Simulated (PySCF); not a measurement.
Ligand exchange on a metal centre used in film growth or etching (Nb Cl-OH). Gas-phase values, no solvent. One relaxed conformer stands for each flexible species; it need not be the lowest. In the def2 sets, heavy atoms carry core potentials. All members: neutral, multiplicity 1. Level: B3LYP-D3(BJ)/def2-TZVP // BP86-D3(BJ)/def2-SVP (PySCF), beside PBE-D3(BJ)/def2-TZVP // BP86-D3(BJ)/def2-SVP (PySCF) at the same geometries. B3LYP has the VWN-RPA correlation part, as in Gaussian. 

| species | HOMO–LUMO gap, PBE (eV) | HOMO–LUMO gap, B3LYP-D3(BJ) (eV) |
|---|---|---|
| [Nb(Cl)5] | 2.82 | 4.30 |
| [Nb(Cl)(OH)4] | 3.72 | 5.41 |
| [Nb(Cl)2(OH)3] | 3.85 | 5.53 |
| [Nb(Cl)3(OH)2] | 3.93 | 5.53 |
| [Nb(OH)5] | 4.42 | withheld |

Q: Fit y = a + b·x, y being the HOMO–LUMO gap at the first level, to the 4 complete rows by least squares, with x = the PBE value in eV. Give a, b and the rms residual, and predict the withheld value.

A: Means of the 4 rows: x̄ = 3.58, ȳ = 5.1925 eV. Σ(x − x̄)² = 0.7926 and Σ(x − x̄)(y − ȳ) = 0.918, so b = 1.158 and a = ȳ − b·x̄ = 1.047 eV. The rms residual is 0.046 eV. At x = 4.42 the line gives 6.17 eV, outside the range of the fitted rows. The run for [Nb(OH)5] gave 6.35 eV, so the line is off by 0.18 eV, more than twice the rms residual.

Codes: PySCF.
